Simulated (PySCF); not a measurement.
Gas-phase reaction: H₂SiNH → N + SiH₃

Method: PySCF energies plus ideal-gas RRHO corrections (1 bar). † marks an energy on the PBE0/def2-TZVP geometry and frequencies; other levels use their own. MP2 and CCSD(T) freeze the core. 6-31G* has spherical d functions here. Open shells (unrestricted): N (multiplicity 4), SiH₃ (multiplicity 2); the rest are closed-shell singlets. H₂SiNH: computed as isolated molecules; such fragments, hydroxides, amides, oligomers or adducts are transient or little studied in the gas. MP2 isn't extrapolated to the basis-set limit; its ΔH°(298 K) is 441.6 kJ in def2-SVP and 501.7 kJ in def2-TZVPP. CCSD(T) isn't extrapolated to the basis-set limit; its ΔH°(298 K) is 414.7 kJ in def2-SVP and 466.8 kJ in def2-TZVPP. The harmonic model lacks anharmonicity and excited electronic states, which grow with temperature; levels with a mode under 35 cm⁻¹ are left out. Warning, large T1 diagnostic: H₂SiNH (CCSD(T)/def2-SVP†).

ΔH° and ΔS° at 298 K: CCSD(T)/def2-SVP† 415 kJ, 125 J/K; HF/6-31G* 138 kJ, 125 J/K; HF/def2-TZVP† 173 kJ, 125 J/K; M06-2X/def2-TZVP† 489 kJ, 125 J/K; MP2/def2-SVP† 442 kJ, 125 J/K; MP2/def2-TZVPP† 502 kJ, 125 J/K.

Q: With the heat capacities included, give log10 K (1 bar) at 500, 800, 1200, 1600, 2500 K from CCSD(T)/def2-SVP†, HF/6-31G*, HF/def2-TZVP†, M06-2X/def2-TZVP†, MP2/def2-SVP†, MP2/def2-TZVPP†.

A: 
```tsv
T (K)	CCSD(T)/def2-SVP†	HF/6-31G*	HF/def2-TZVP†	M06-2X/def2-TZVP†	MP2/def2-SVP†	MP2/def2-TZVPP†
500	-36.8	-7.8	-11.5	-44.5	-39.6	-45.8
800	-20.5	-2.3	-4.7	-25.3	-22.2	-26.1
1200	-11.4	0.7	-0.9	-14.6	-12.5	-15.2
1600	-6.8	2.3	1.0	-9.3	-7.7	-9.7
2500	-1.9	3.9	3.1	-3.5	-2.5	-3.8
```
